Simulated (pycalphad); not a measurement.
Effect of Ti content in Al-Ti

Computed with pycalphad from the COST 507 light-alloy database (1999), at 1 atm. The data set is of 1999 and partly superseded. Phase fractions are per mole of atoms.

```csv
alloy,liquidus (°C),first solid,solidus (°C),phases at 552 °C
Al-0.2835Ti (wt.%),735,AL3M_D022,661,fcc 1.00
Al-0.5839Ti (wt.%),807,AL3M_D022,662,fcc 1.00
Al-1.165Ti (wt.%),886,AL3M_D022,664,"fcc 0.99, AL3M_D022 0.01"
Al-1.743Ti (wt.%),936,AL3M_D022,665,"fcc 0.98, AL3M_D022 0.02"
```

Database names, with the compositions (at.%) that they take in these runs: AL3M_D022: Al 75 Ti 25.
